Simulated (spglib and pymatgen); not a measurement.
Film: K2NiF6, Fm-3m (No. 225), a = b = c = 8.0026 Å, α = β = γ = 90.00°.

Substrate: GaAs, F-43m (No. 216), a = b = c = 5.7502 Å, α = β = γ = 90.00°; face (111).

### Question
How well do low-index faces of K2NiF6 match GaAs (111)? Give a small common cell within about 3 % in length and 1 % in angle.

### Answer
Several could match; the one computed here: lattice matching after Zur and McGill, cells up to 250 Å², about 3 % in length and 1 % in angle, strain as put on the film; geometry alone, chemistry at the interface ignored.

```csv
film face,film meshes,substrate meshes,area (Å²),side 1 (Å),side 2 (Å),angle (°),strain 1 (%),strain 2 (%)
(001),7,16,229.1,8.13,28.46,81.8,+1.6,+0.6
(110),5,16,229.1,8.13,28.17,90.0,+1.6,-0.4
(111),7,13,186.1,14.66,14.66,60.0,-2.1,-2.1
(211),none,–,–,–,–,–,–,–
```

GaAs: Coordinates from mp-2534 of the Materials Project (computed, not measured).

The structure is the DFT-relaxed one (GGA, GGA+U or r2SCAN) of Materials Project entry mp-605034. Worked out with spglib and pymatgen to 0.01 Å.
